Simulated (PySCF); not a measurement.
Gas-phase reaction: Al₂H₆ + 4 F → 2 AlF₂ + 6 H

Energies from PySCF, thermal terms from the rigid-rotor harmonic-oscillator model, ideal gas at 1 bar. † marks an energy on the PBE0/def2-TZVP geometry and frequencies; other levels use their own. MP2 freezes the core. 6-31G* has spherical d functions here. Open shells (unrestricted): F (multiplicity 2, electronic degeneracy 6), AlF₂ (multiplicity 2), H (multiplicity 2); the rest are closed-shell singlets. Spin-orbit splitting is ignored; it lowers the true energy and changes the entropy of F. Al₂H₆: computed as isolated molecules; such fragments, hydroxides, amides, oligomers or adducts are transient or little studied in the gas. MP2 isn't extrapolated to the basis-set limit; its ΔH°(298 K) is -484.4 kJ in def2-SVP and -556.3 kJ in def2-TZVPP. The harmonic model lacks anharmonicity and excited electronic states, which grow with temperature; levels with a mode under 35 cm⁻¹ are left out.

ΔH° and ΔS° at 298 K: BLYP/def2-TZVP† -435 kJ, 302 J/K; HF/6-31G* -222 kJ, 302 J/K; M06-2X/def2-TZVP† -424 kJ, 302 J/K; MP2/def2-TZVPP† -556 kJ, 302 J/K; PBE0/def2-QZVP† -398 kJ, 302 J/K.

With the heat capacities included, give log10 K (1 bar) at 500, 600, 800, 1600, 1800 K from BLYP/def2-TZVP†, HF/6-31G*, M06-2X/def2-TZVP†, MP2/def2-TZVPP†, PBE0/def2-QZVP†.


| T (K) | BLYP/def2-TZVP† | HF/6-31G* | M06-2X/def2-TZVP† | MP2/def2-TZVPP† | PBE0/def2-QZVP† |
|---|---|---|---|---|---|
| 500 | 61.5 | 39.2 | 60.3 | 74.1 | 57.6 |
| 600 | 54.1 | 35.5 | 53.1 | 64.6 | 50.9 |
| 800 | 44.9 | 31.0 | 44.1 | 52.8 | 42.5 |
| 1600 | 31.1 | 24.3 | 30.8 | 35.1 | 29.9 |
| 1800 | 29.6 | 23.5 | 29.3 | 33.1 | 28.5 |
